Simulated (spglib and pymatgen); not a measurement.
# LaH3(CO2)3 structure problem

A powder of LaH3(CO2)3 is trigonal.

Simulated powder pattern, Co Kα, λ = 1.79026 Å (kinematic, ideal powder, no thermal factors, no anomalous dispersion; the 18 strongest lines at most, above 1 %, up to 2θ = 90°):

| 2θ (°) | I/Imax (%) |
|---|---|
| 18.98 | 100 |
| 27.17 | 30 |
| 33.18 | 10 |
| 33.35 | 35 |
| 38.50 | 37 |
| 38.65 | 44 |
| 47.76 | 29 |
| 51.71 | 13 |
| 51.84 | 12 |
| 52.20 | 17 |
| 55.70 | 20 |
| 56.04 | 6.3 |
| 59.28 | 9.0 |
| 59.72 | 7.0 |
| 66.39 | 9.7 |
| 66.70 | 7.2 |
| 69.75 | 6.4 |
| 73.33 | 11 |

Question: Index the lines and give the lattice centring and cell parameters.

Answer: Centring R, a = b = 10.861 Å, c = 4.168 Å, α = β = 90.00°, γ = 120.00°. Lines: 18.98° (1 1 -2 0), 27.17° (1 0 -1 1), 33.18° (3 0 -3 0), 33.35° (0 2 -2 1), 38.50° (2 2 -4 0), 38.65° (2 1 -3 1), 47.76° (1 3 -4 1), 51.71° (4 1 -5 0), 51.84° (4 0 -4 1), 52.20° (0 1 -1 2), 55.70° (3 2 -5 1), 56.04° (2 0 -2 2), 59.28° (3 3 -6 0), 59.72° (1 2 -3 2), 66.39° (2 4 -6 1), 66.70° (3 1 -4 2), 69.75° (5 1 -6 1), 73.33° (2 3 -5 2). The structure behind the pattern has space group R3m, hexagonal axes (No. 160); the lines alone need not fix it.

Coordinates from mp-642729 of the Materials Project (computed, not measured). Analysis: spglib and pymatgen, 0.01 Å.
